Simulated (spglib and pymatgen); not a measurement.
## ZrHg₃(SeCl₃)₂ in P2₁/c

```cif
data_Cl12Hg6Se4Zr2
_chemical_formula_sum 'Zr2 Hg6 Se4 Cl12'
_space_group_name_H-M_alt 'P21/c'
_space_group_IT_number 14
_space_group_name_Hall '-P 2ybc'
_cell_length_a 6.78593
_cell_length_b 7.73231
_cell_length_c 13.50369
_cell_angle_alpha 90.000
_cell_angle_beta 91.769
_cell_angle_gamma 90.000
loop_
_atom_site_label
_atom_site_type_symbol
_atom_site_symmetry_multiplicity
_atom_site_Wyckoff_symbol
_atom_site_fract_x
_atom_site_fract_y
_atom_site_fract_z
_atom_site_occupancy
Zr1 Zr 2 b 0.50000 0.50000 0.50000 1
Hg1 Hg 4 e 0.00685 0.70564 0.26086 1
Hg2 Hg 2 c 0.00000 0.00000 0.50000 1
Se1 Se 4 e 0.17898 0.46292 0.16899 1
Cl1 Cl 4 e 0.19083 0.35106 0.44177 1
Cl2 Cl 4 e 0.63658 0.27806 0.06557 1
Cl3 Cl 4 e 0.64849 0.44950 0.33592 1
```

Problem. Do the factor-group analysis of the Γ-point phonons.

Solution. Point group 2/m, 24 atoms in the primitive cell, 72 modes. Γ = 15Ag + 15Bg + 21Au + 21Bu. Acoustic: Au + 2Bu. IR active: 20Au + 19Bu. Raman active: 15Ag + 15Bg. Silent: none. (Labels as in phonopy's character tables, standard setting.)

The structure is the DFT-relaxed one (GGA, GGA+U or r2SCAN) of Materials Project entry mp-570520. Worked out with spglib and pymatgen to 0.01 Å.
